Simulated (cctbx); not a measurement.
## YZnIr with cctbx, script by script

Library: cctbx 2025.11. The data are simulated by the first script.

## 1. Simulate the data

run.py:

```python
from cctbx import adptbx, crystal, miller, sgtbx, xray
from cctbx.array_family import flex
from iotbx.shelx import hklf
from scitbx import matrix
import scitbx.random

cs = crystal.symmetry(unit_cell=(3.752, 12.314, 7.159, 90, 90, 90), space_group_symbol='Hall: A 2 -2')  # Amm2
atoms = [  # label, site, U (iso, or U11 U22 U33 U12 U13 U23 in A^2), occupancy
    ("Ir1", (0, 0.8383, 0.5014), (0.0080, 0.0098, 0.0087, 0.0000, 0.0000, -0.0011), 1),
    ("Ir2", (0.5, 0, 0.9901), (0.0057, 0.0122, 0.0188, 0.0000, 0.0000, 0.0000), 1),
    ("Y1", (0.5, 0.7043, 0.7018), (0.0145, 0.0142, 0.0124, 0.0000, 0.0000, -0.0011), 1),
    ("Y2", (0.5, 0, 0.5927), (0.0084, 0.0093, 0.0058, 0.0000, 0.0000, 0.0000), 1),
    ("Zn1", (0, 0.3735, 0.375), (0.0100, 0.0109, 0.0088, 0.0000, 0.0000, 0.0005), 1),
    ("Zn2", (0, 0, 0.2543), (0.0128, 0.0163, 0.0093, 0.0000, 0.0000, 0.0000), 1),
]
xs = xray.structure(crystal_symmetry=cs)
for label, site, u, occ in atoms:
    u = adptbx.u_cif_as_u_star(cs.unit_cell(), u) if isinstance(u, tuple) else u
    xs.add_scatterer(xray.scatterer(label, site=site, u=u, occupancy=occ))
xs.set_inelastic_form_factors(1.54184, "sasaki")
xs.show_summary()
p1 = xs.expand_to_p1()
ms = miller.build_set(p1, anomalous_flag=True, d_min=0.8)
flex.set_random_seed(265019)
scitbx.random.set_random_seed(265019)
ms = ms.select(flex.random_double(ms.size()) < 0.8)
i = ms.structure_factors_from_scatterers(p1, algorithm="direct").f_calc().as_intensity_array().data()
i = i / flex.sqrt(1 + 0.3 * i / flex.max(i))  # extinction
i = i * 70000 / flex.max(i)
sig = flex.sqrt(i + flex.pow2(0.02 * i) + 8 ** 2)
noise = scitbx.random.variate(scitbx.random.normal_distribution())(i.size())
data = ms.array(data=i + sig * noise, sigmas=sig).set_observation_type_xray_intensity()
with open("data.hkl", "w") as f:
    data.export_as_shelx_hklf(f)
print("reflections written:", data.size(), " <I/sigma> = %.1f" % flex.mean(data.data() / data.sigmas()))
for h, a, b in list(data.sort("data"))[:12]:
    print("%4d%4d%4d %9.1f %7.1f" % (h + (a, b)))
```

```console
$ python run.py
```

```text
Number of scatterers: 6
At special positions: 6
Unit cell: (3.752, 12.314, 7.159, 90, 90, 90)
Space group: A m m 2 (No. 38)
reflections written: 2181  <I/sigma> = 17.0
   2   0   0   69842.1  1424.8
  -2   0   0   69835.1  1424.8
   0   3   3   43482.5   856.0
   0  -3  -3   42133.9   854.6
   0  -3   3   41772.1   856.0
   0   6   0   40858.9   838.3
   0   3  -3   40360.2   854.6
   0  -6   0   39630.6   838.3
  -1   4   0   36395.4   726.5
   1  -4   0   34846.6   726.5
   1   4   0   34758.4   726.5
  -1   2   2   29830.1   596.3
```

Run time: 0.21 s on 1 thread of Arm Neoverse V2, on a shared host, peak memory 0.07 GiB.

## 2. Symmetry

run.py:

```python
from cctbx import crystal, sgtbx, statistics
from cctbx.array_family import flex
from iotbx.shelx import hklf

p1 = crystal.symmetry(unit_cell=(3.752, 12.314, 7.159, 90, 90, 90), space_group_symbol="P 1")
raw = hklf.reader(file_name="data.hkl").as_miller_arrays(crystal_symmetry=p1, anomalous=True)[0]
print(raw.size(), "reflections to d = %.3f A" % raw.d_min())
isig = raw.data() / raw.sigmas()
print("centring   violations  <I/sigma> of those")
best = "P"
for c in "ABCIRF":
    a = raw.customized_copy(space_group_info=sgtbx.space_group_info("Hall: %s 1" % c)).sys_absent_flags().data()
    m = flex.mean(isig.select(a))
    print("%5s %10d of %5d %8.1f" % (c, (isig.select(a) > 4).count(True), a.count(True), m))
    if (isig.select(a) > 4).count(True) < 0.01 * a.count(True):
        best = c
raw = raw.select(~raw.customized_copy(space_group_info=sgtbx.space_group_info("Hall: %s 1" % best)).sys_absent_flags().data())
isig = raw.data() / raw.sigmas()
rows = []
for s in sgtbx.space_group_symbol_iterator():
    g = sgtbx.space_group(s)
    if g.conventional_centring_type_symbol() != best or not g.is_compatible_unit_cell(p1.unit_cell(), 1e-3, 0.02):
        continue
    rows.append((s, g))
print("Laue class    unique    Rint  (classes that these axes allow; Friedel mates merged)")
rint = {}
for s, g in rows:
    laue = g.build_derived_patterson_group()
    key = laue.type().hall_symbol()
    if key not in rint:
        m = raw.customized_copy(space_group_info=laue.info(), anomalous_flag=False).merge_equivalents()
        rint[key] = m.r_int()
        print("%-14s %6d %7.3f" % (laue.type().lookup_symbol(), m.array().size(), m.r_int()))
floor = min(rint.values())
good = [(s, g) for s, g in rows if rint[g.build_derived_patterson_group().type().hall_symbol()] < 2 * floor + 0.03]
top = max(g.build_derived_patterson_group().order_z() for s, g in good)
print("space group    extra absences  I>4sigma  <I/sigma>")
for s, g in good:
    laue = g.build_derived_patterson_group()
    if laue.order_z() != top:
        continue
    a = raw.customized_copy(space_group_info=g.info()).sys_absent_flags().data()
    a &= ~raw.customized_copy(space_group_info=laue.info()).sys_absent_flags().data()
    bad = (isig.select(a) > 4).count(True)
    if bad <= 0.03 * a.count(True):
        print("%-16s %8d %10d %9s  %s" % (s.universal_hermann_mauguin(), a.count(True), bad, "%.1f" % flex.mean(isig.select(a)) if a.count(True) else "-", "centric" if g.is_centric() else "acentric"))
laue = max(good, key=lambda t: t[1].build_derived_patterson_group().order_z())[1].build_derived_patterson_group()
f = raw.customized_copy(space_group_info=laue.info(), anomalous_flag=False).merge_equivalents().array().eliminate_sys_absent().f_sq_as_f()
f.set_observation_type_xray_amplitude()
bins = max(3, min(8, f.size() // 12))
f.setup_binner(n_bins=bins)
w = statistics.wilson_plot(f, {e: n / laue.order_z() for e, n in {'Ir': 6.0, 'Y': 6.0, 'Zn': 6.0}.items()}, e_statistics=True)
print("Wilson B = %.2f A^2   <|E^2-1|> = %.3f (0.968 centric, 0.736 acentric)   E^2>4: %.1f %%" % (w.wilson_b, w.mean_e_sq_minus_1, w.percent_e_sq_gt_2))
print("shell (A)         n   <I/sigma>")
m = raw.customized_copy(space_group_info=laue.info(), anomalous_flag=False).merge_equivalents().array().eliminate_sys_absent()
for b in m.setup_binner(n_bins=bins).range_used():
    sel = m.binner().selection(b)
    print("%5.2f - %4.2f %6d %8.1f" % (min(m.binner().bin_d_range(b)[0] if m.binner().bin_d_range(b)[0] > 0 else 99, 99), m.binner().bin_d_range(b)[1], sel.count(True), flex.mean((m.data() / m.sigmas()).select(sel))))
```

```console
$ python run.py
```

```text
2181 reflections to d = 0.800 A
centring   violations  <I/sigma> of those
    A          0 of  1099     -0.0
    B        524 of  1089     16.7
    C        524 of  1086     16.8
    I        527 of  1083     18.0
    R        715 of  1464     17.1
    F        524 of  1637     11.1
Laue class    unique    Rint  (classes that these axes allow; Friedel mates merged)
A 1 2/m 1         352   0.031
A 1 1 2/m         361   0.032
A m m m           218   0.032
space group    extra absences  I>4sigma  <I/sigma>
A 2 2 2                 0          0         -  acentric
A 2 m m                 0          0         -  acentric
A m m 2                 0          0         -  acentric
A m 2 m                 0          0         -  acentric
A m m m                 0          0         -  centric
Wilson B = 0.69 A^2   <|E^2-1|> = 0.697 (0.968 centric, 0.736 acentric)   E^2>4: 0.5 %
shell (A)         n   <I/sigma>
 6.19 - 1.59     37     55.0
 1.59 - 1.27     25     51.6
 1.27 - 1.11     32     46.8
 1.11 - 1.01     24     49.5
 1.01 - 0.94     28     40.0
 0.94 - 0.88     22     45.8
 0.88 - 0.84     30     58.9
 0.84 - 0.80     20     48.0
```

Time: 0.23 s.

## 3. Charge flipping

run.py:

```python
import itertools
from cctbx import crystal, maptbx
from cctbx.array_family import flex
from iotbx.shelx import hklf
from smtbx.ab_initio import charge_flipping as cf

cs = crystal.symmetry(unit_cell=(3.752, 12.314, 7.159, 90, 90, 90), space_group_symbol='Hall: A 2 -2')  # Amm2
raw = hklf.reader(file_name="data.hkl").as_miller_arrays(crystal_symmetry=cs, anomalous=True)[0]
merged = raw.eliminate_sys_absent().merge_equivalents()
fo2 = merged.array().set_observation_type_xray_intensity()
f = fo2.average_bijvoet_mates().f_sq_as_f().resolution_filter(d_min=0.8)
p1 = f.expand_to_p1()
p1.setup_binner_counting_sorted(reflections_per_bin=max(40, p1.size() // 12))
work = p1.array(data=p1.data() / p1.amplitude_quasi_normalisations().data())
flex.set_random_seed(75110)
it = cf.weak_reflection_improved_iterator(delta=None, weak_reflection_fraction=0.2)
it.start(work, phases=flex.random_double(p1.size()) * 6.2832, f_000=0)
it.delta = 0.9 * it.rho_map.sigma()
print("cycle      R  skewness")
for n, st in enumerate(itertools.islice(it, 150)):
    if n % 12 == 0:
        print("%5d %6.3f %8.2f" % (n, st.r1_factor(), st.rho_map.skewness()))
rho = p1.phase_transfer(it.f_calc).fft_map().apply_volume_scaling()
polish = cf.low_density_elimination_iterator(constant_rho_c=rho.sigma())
polish.start(f_obs=p1, phases=it.f_calc, f_000=0)
for _ in range(8):
    next(polish)
print("origin shift          correlation  skewness")
maps = []
for fc, shift, cc in itertools.islice(cf.f_calc_symmetrisations(f, polish.f_calc, 0), 4):
    m = f.phase_transfer(fc).fft_map(symmetry_flags=maptbx.use_space_group_symmetry, resolution_factor=0.25).apply_sigma_scaling()
    maps.append((m.skewness(), cc, m))
    print("%6.3f %6.3f %6.3f %10.3f %9.2f" % (tuple(shift) + (cc, m.skewness())))
skew, cc, m = max((t for t in maps if t[1] > maps[0][1] - 0.04), key=lambda t: t[0])
print("taken: symmetry correlation %.3f, skewness %.2f" % (cc, skew))
peaks = m.peak_search(parameters=maptbx.peak_search_parameters(min_distance_sym_equiv=0.9, max_clusters=11)).all()
sps = cs.special_position_settings(min_distance_sym_equiv=0.5)
print("peak      x       y       z  mult  height/sigma")
for k, (x, h) in enumerate(zip(peaks.sites(), peaks.heights())):
    ss = sps.site_symmetry(x)
    print("Q%-3d %7.4f %7.4f %7.4f %4d %8.1f" % ((k + 1,) + tuple(t % 1 for t in ss.exact_site()) + (ss.multiplicity(), h)))
```

```console
$ python run.py
```

```text
cycle      R  skewness
    0  0.529     0.15
   12  0.350     1.38
   24  0.358     1.49
   36  0.350     1.48
   48  0.357     1.60
   60  0.349     1.66
   72  0.366     1.82
   84  0.368     2.06
   96  0.372     2.28
  108  0.366     2.39
  120  0.392     2.68
  132  0.381     2.88
  144  0.384     2.97
origin shift          correlation  skewness
 0.427  0.298 -0.000      0.852      1.85
 0.426  0.457 -0.000      0.842      2.03
 0.419  0.059  0.000      0.833      1.32
-0.005  0.221 -0.000      0.801      0.92
taken: symmetry correlation 0.842, skewness 2.03
peak      x       y       z  mult  height/sigma
Q1    0.0000  0.0000  0.3659    2     11.0
Q2    0.0000  0.0000  0.5040    2      8.6
Q3    0.5000  0.1738  0.8625    4      6.8
Q4    0.5000  0.1458  0.6043    4      5.9
Q5    0.0000  0.1654  0.0656    4      5.6
Q6    0.5000  0.1455  0.2093    4      4.9
Q7    0.0000  0.1532  0.9072    4      4.4
Q8    0.2071  0.0000  0.6311    4      4.3
Q9    0.0000  0.1886  0.6016    4      4.1
Q10   0.3044  0.1521  0.1183    8      3.7
Q11   0.0000  0.0000  0.1175    2      3.5
```

Time: 0.28 s.

## 4. Refinement (model from the peaks)

run.py:

```python
import math
from cctbx import adptbx, crystal, maptbx, sgtbx, xray
from cctbx.array_family import flex
from cctbx.xray import observations
from iotbx.shelx import hklf
from scitbx.lstbx import normal_eqns_solving
from smtbx import absolute_structure, utils
from smtbx.refinement import constraints, least_squares

cs = crystal.symmetry(unit_cell=(3.752, 12.314, 7.159, 90, 90, 90), space_group_symbol='Hall: A 2 -2')  # Amm2
atoms = [  # label, site, U (iso, or U11 U22 U33 U12 U13 U23 in A^2), occupancy
    ("Ir1", (0, 0, 0.3659), 0.0200, 1),
    ("Ir2", (0.5, 0.1738, 0.8625), 0.0200, 1),
    ("Zn1", (0.5, 0.1458, 0.6043), 0.0200, 1),
    ("Y1", (0, 0.1654, 0.0656), 0.0200, 1),
    ("Y2", (0, 0, 0.1175), 0.0200, 1),
]
xs = xray.structure(crystal_symmetry=cs)
for label, site, u, occ in atoms:
    u = adptbx.u_cif_as_u_star(cs.unit_cell(), u) if isinstance(u, tuple) else u
    xs.add_scatterer(xray.scatterer(label, site=site, u=u, occupancy=occ))
xs.set_inelastic_form_factors(1.54184, "sasaki")
raw = hklf.reader(file_name="data.hkl").as_miller_arrays(crystal_symmetry=cs, anomalous=True)[0]
merged = raw.eliminate_sys_absent().merge_equivalents()
fo2 = merged.array().set_observation_type_xray_intensity()
print("Rint %.3f, %d unique reflections to %.2f A" % (merged.r_int(), fo2.size(), fo2.d_min()))
for sc in xs.scatterers():
    sc.flags.set_grad_site(True)
    sc.flags.set_grad_u_aniso(sc.flags.use_u_aniso())
    sc.flags.set_grad_u_iso(sc.flags.use_u_iso())
obs = fo2.as_xray_observations()
extra = {}
rep = constraints.reparametrisation(xs, [], utils.connectivity_table(xs), **extra)
ls = least_squares.crystallographic_ls(obs, rep, weighting_scheme=least_squares.mainstream_shelx_weighting(a=0, b=0))
print("cycle     R1     wR2    GooF  max shift (A)")
for cycle in range(6):
    ls.build_up()
    r1, wr2, goof = ls.r1_factor(cutoff_factor=2)[0], ls.wR2(), ls.goof()
    old = xs.sites_cart()
    normal_eqns_solving.levenberg_marquardt_iterations(ls, n_max_iterations=3, tau=0.0001, step_threshold=1e-7)
    big = flex.max((xs.sites_cart() - old).norms())
    print("%4d %7.4f %7.4f %7.3f %9.5f" % (cycle + 1, r1, wr2, goof, big))
    ls.build_up(objective_only=True)
    if abs(ls.wR2() - wr2) < 5e-5 and big < 5e-4:
        break
ls.build_up()
print("final R1 %.4f wR2 %.4f GooF %.3f  parameters %d  data/parameter %.1f" % (ls.r1_factor(cutoff_factor=2)[0], ls.wR2(), ls.goof(), ls.n_parameters, fo2.size() / ls.n_parameters))
cov = ls.covariance_matrix_and_annotations()
su = dict(zip(cov.annotations, (math.sqrt(max(v, 0)) for v in cov.matrix.matrix_packed_u_diagonal())))
a2 = cs.unit_cell().reciprocal_parameters()[0] ** -2
print("atom        x        y        z      Ueq    occ   su(xyz)  su(Uiso or U11)")
for sc in xs.scatterers():
    s = max(su.get(sc.label + k, 0) for k in (".x", ".y", ".z"))
    npd = "" if sc.is_positive_definite_u(cs.unit_cell()) else "  NPD"
    print("%-5s %8.5f %8.5f %8.5f %8.4f %6.3f %8.5f %7.4f%s" % ((sc.label,) + sc.site + (sc.u_iso_or_equiv(cs.unit_cell()), sc.occupancy, s, su.get(sc.label + ".uiso", su.get(sc.label + ".u11", 0) * a2), npd)))
fo = fo2.f_sq_as_f()
fc = fo.structure_factors_from_scatterers(xs, algorithm="direct").f_calc()
diff = fo.f_obs_minus_f_calc(1 / math.sqrt(ls.scale_factor()), fc).average_bijvoet_mates()
m = diff.fft_map(symmetry_flags=maptbx.use_space_group_symmetry, resolution_factor=0.25).apply_volume_scaling()
print("difference map: max %.2f min %.2f rms %.2f" % (m.statistics().max(), m.statistics().min(), m.statistics().sigma()))
peaks = m.peak_search(parameters=maptbx.peak_search_parameters(min_distance_sym_equiv=0.6, max_clusters=6)).all()
near = xs.closest_distances(peaks.sites(), distance_cutoff=4)
sps = cs.special_position_settings(min_distance_sym_equiv=0.5)
for k, (x, h) in enumerate(zip(peaks.sites(), peaks.heights())):
    ss = sps.site_symmetry(x)
    print("Q%-3d %7.4f %7.4f %7.4f %4d %7.2f  %.2f A from %s" % ((k + 1,) + tuple(t % 1 for t in ss.exact_site()) + (ss.multiplicity(), h, near.smallest_distances[k], xs.scatterers()[near.i_seqs[k]].label)))
```

```console
$ python run.py
```

```text
Rint 0.015, 401 unique reflections to 0.80 A
cycle     R1     wR2    GooF  max shift (A)
   1  0.5615  0.8369  46.787   0.05307
   2  0.5329  0.8134  45.472   0.03365
   3  0.5105  0.7937  44.370   0.01670
   4  0.4908  0.7746  43.305   0.01574
   5  0.4781  0.7621  42.603   0.00348
   6  0.4771  0.7612  42.555   0.00343
final R1 0.4761 wR2 0.7604 GooF 42.506  parameters 13  data/parameter 30.8
atom        x        y        z      Ueq    occ   su(xyz)  su(Uiso or U11)
Ir1    0.00000  0.00000  0.36666   0.0001  1.000  0.00379  0.0045
Ir2    0.50000  0.16477  0.86046   0.0168  1.000  0.00377  0.0056
Zn1    0.50000  0.13971  0.60817   0.0197  1.000  0.01072  0.0173
Y1     0.00000  0.16330  0.07101   0.0188  1.000  0.00813  0.0117
Y2     0.00000  0.00000  0.11477   0.0276  1.000  0.01170  0.0156
difference map: max 211.20 min -102.27 rms 13.47
Q1    0.0000  0.0000  0.3612    2  211.20  0.04 A from Ir1
Q2    0.5000  0.1630  0.8640    4  134.76  0.03 A from Ir2
Q3    0.0000  0.0000  0.7789    2   93.19  2.40 A from Y2
Q4    0.0000  0.1544  0.0873    4   66.46  0.16 A from Y1
Q5    0.5000  0.1377  0.2244    4   63.48  2.20 A from Y1
Q6    0.0000  0.2019  0.5409    4   58.71  1.67 A from Y1
```

Time: 0.53 s.

Figures of merit this high mean that the model is still wrong or incomplete.

## 5. Charge flipping

run.py, as its changes from the last script of this kind:

```diff
@@ -13,3 +13,2 @@
-p1.setup_binner_counting_sorted(reflections_per_bin=max(40, p1.size() // 12))
-work = p1.array(data=p1.data() / p1.amplitude_quasi_normalisations().data())
-flex.set_random_seed(75110)
+work = p1
+flex.set_random_seed(75111)
@@ -20,2 +19,2 @@
-for n, st in enumerate(itertools.islice(it, 150)):
-    if n % 12 == 0:
+for n, st in enumerate(itertools.islice(it, 300)):
+    if n % 25 == 0:
```

```console
$ python run.py
```

```text
cycle      R  skewness
    0  0.531     0.20
   25  0.366     1.72
   50  0.359     3.66
   75  0.343     5.47
  100  0.336     5.45
  125  0.332     5.45
  150  0.318     5.42
  175  0.308     5.42
  200  0.306     5.38
  225  0.308     4.99
  250  0.324     4.88
  275  0.315     4.90
origin shift          correlation  skewness
 0.116  0.425  0.000      0.886      2.07
 0.116  0.080  0.000      0.860      1.84
 0.074  0.349 -0.000      0.823      1.39
 0.106  0.234  0.000      0.820      1.40
taken: symmetry correlation 0.886, skewness 2.07
peak      x       y       z  mult  height/sigma
Q1    0.0000  0.1675  0.3274    4      9.4
Q2    0.5000  0.0000  0.8308    2      9.0
Q3    0.5000  0.0000  0.4397    2      6.4
Q4    0.0000  0.0000  0.7983    2      5.8
Q5    0.1951  0.1549  0.7489    8      5.3
Q6    0.0000  0.1109  0.5594    4      4.7
Q7    0.5000  0.0681  0.0901    4      4.3
Q8    0.2621  0.0000  0.2466    4      3.9
Q9    0.5000  0.2211  0.1782    4      3.3
Q10   0.0000  0.0000  0.1346    2      3.1
Q11   0.0000  0.0554  0.2361    4      3.0
```

Time: 0.3 s.

## 6. Refinement (model from the peaks)

run.py, as its changes from the last script of this kind:

```diff
@@ -12,5 +12,6 @@
-    ("Ir1", (0, 0, 0.3659), 0.0200, 1),
-    ("Ir2", (0.5, 0.1738, 0.8625), 0.0200, 1),
-    ("Zn1", (0.5, 0.1458, 0.6043), 0.0200, 1),
-    ("Y1", (0, 0.1654, 0.0656), 0.0200, 1),
-    ("Y2", (0, 0, 0.1175), 0.0200, 1),
+    ("Ir1", (0, 0.1675, 0.3274), 0.0200, 1),
+    ("Ir2", (0.5, 0, 0.8308), 0.0200, 1),
+    ("Zn1", (0.5, 0, 0.4397), 0.0200, 1),
+    ("Y1", (0, 0, 0.7983), 0.0200, 1),
+    ("Y2", (0, 0.1109, 0.5594), 0.0200, 1),
+    ("Zn2", (0.5, 0.0681, 0.0901), 0.0200, 1),
@@ -61 +62 @@
-peaks = m.peak_search(parameters=maptbx.peak_search_parameters(min_distance_sym_equiv=0.6, max_clusters=6)).all()
+peaks = m.peak_search(parameters=maptbx.peak_search_parameters(min_distance_sym_equiv=0.6, max_clusters=5)).all()
```

```console
$ python run.py
```

```text
Rint 0.015, 401 unique reflections to 0.80 A
cycle     R1     wR2    GooF  max shift (A)
   1  0.5475  0.8635  48.399   0.07606
   2  0.4782  0.7988  44.773   0.05747
   3  0.4490  0.7630  42.766   0.04255
   4  0.4306  0.7400  41.476   0.01027
   5  0.4269  0.7368  41.296   0.01019
   6  0.4239  0.7339  41.136   0.01021
final R1 0.4212 wR2 0.7312 GooF 40.981  parameters 15  data/parameter 26.7
atom        x        y        z      Ueq    occ   su(xyz)  su(Uiso or U11)
Ir1    0.00000  0.17200  0.33265   0.0001  1.000  0.00317  0.0035
Ir2    0.50000  0.00000  0.82716   0.0104  1.000  0.00484  0.0050
Zn1    0.50000  0.00000  0.43750   0.0216  1.000  0.01473  0.0209
Y1     0.00000  0.00000  0.79654   0.0217  1.000  0.00914  0.0148
Y2     0.00000  0.12631  0.55570   0.0198  1.000  0.00689  0.0093
Zn2    0.50000  0.07051  0.09090   0.0222  1.000  0.01311  0.0134
difference map: max 174.95 min -88.28 rms 13.54
Q1    0.5000  0.0000  0.8248    2  177.84  0.02 A from Ir2
Q2    0.0000  0.1595  0.3359    4  170.94  0.16 A from Ir1
Q3    0.5000  0.0000  0.4282    2  103.59  0.07 A from Zn1
Q4    0.5000  0.1996  0.6382    4   65.17  2.16 A from Y2
Q5    0.5000  0.2002  0.3517    4   63.12  1.91 A from Ir1
```

It took 0.51 s on 1 thread of Arm Neoverse V2, with other jobs on the host, peak memory 0.09 GiB.

Figures of merit this high mean that the model is still wrong or incomplete.

[Logs are printed without paths, hosts, clocks, repeated set-up lines and the standing remarks that a program may print on its own settings, such as how far it seeks lower states.]
